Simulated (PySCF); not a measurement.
Gas-phase reaction: 2 ZrCl4 + 2 H2O2 = 2 ZrCl4.H2O + O2

Method: PySCF energies (xtb for GFN2) plus ideal-gas RRHO corrections (1 bar). S°(298 K) at PBE0/def2-TZVP differs from the NASA 1993 table for H2O2 (-8 J/mol/K); whether the harmonic model or the table's entry is off was not settled. † marks an energy on the PBE0/def2-TZVP geometry and frequencies; other levels use their own. MP2 and CCSD(T) freeze the core. Open shells (unrestricted): O2 (multiplicity 3); the rest are closed-shell singlets. GFN2 has no spin-polarisation term. B3LYP is the form with VWN-RPA correlation. Zr: scalar-relativistic def2 core potential, no spin-orbit coupling. No R ln 2 is added for the mirror-image form of H2O2. Adducts (ZrCl4.H2O) have no counterpoise correction, and HF, PBE, BLYP, B3LYP and PBE0 lack dispersion. ZrCl4.H2O: computed as isolated molecules; such fragments, hydroxides, amides, oligomers or adducts are transient or little studied in the gas. MP2 isn't extrapolated to the basis-set limit; its ΔH°(298 K) is -418.8 kJ in def2-SVP and -367.1 kJ in def2-TZVPP. CCSD(T) isn't extrapolated to the basis-set limit. The harmonic model lacks anharmonicity and excited electronic states, which grow with temperature; levels with a mode under 35 cm⁻¹ are left out. Internal rotation in H2O2 is treated as a harmonic vibration of one conformer, which makes the entropy rough. Soft modes under 120 cm⁻¹ make the harmonic entropy rough for ZrCl4, ZrCl4.H2O. Warning, point group unlike the PBE0 one: H2O2 (GFN2-xTB).

```tsv
level	ΔE electronic, kJ	ΔH°(298 K), kJ	ΔS°(298 K), J/K	ΔG°(1000 K), kJ
B3LYP/def2-TZVP†	-318	-316	-101	-230
CCSD(T)/def2-SVP†	-396	-394	-101	-308
GFN2-xTB	-154	-159	-100	-75
HF/def2-TZVP†	-423	-422	-101	-336
M06-2X/def2-TZVP†	-363	-361	-101	-276
MP2/def2-TZVPP†	-369	-367	-101	-281
PBE0/def2-QZVP†	-332	-330	-101	-244
r2SCAN/def2-TZVP†	-361	-359	-101	-273
ωB97X-V/def2-TZVP†	-354	-352	-101	-266
```
ΔH° is lowest at HF/def2-TZVP† and highest at GFN2-xTB. No reference value is set beside these.
